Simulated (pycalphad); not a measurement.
**Phase fractions of Mn-7.8Al (at.%)**

Computed with pycalphad from the COST 507 light-alloy database (1999), at 1 atm. The data set is of 1999 and partly superseded. Amounts are mole fractions of atoms. Kinetics are ignored, which matters at the lower temperatures.

```tsv
T (°C)	LIQUID	BCC_A2	FCC_A1	CUB_A13	CBCC_A12
1097	-	1.000	-	-	-
1057	-	-	?	-	-
497	-	-	-	0.903	0.097
457	-	-	-	0.585	0.415
417	-	-	-	?	?
377	-	-	-	0.136	0.864
337	-	-	-	-	1.000
```

Q: Complete the blanks.

A: 
- 1057, FCC_A1: 1.000
- 417, CUB_A13: 0.336
- 417, CBCC_A12: 0.664

FCC_A1 is fcc; BCC_A2 is bcc; CBCC_A12 is α-Mn; CUB_A13 is β-Mn.
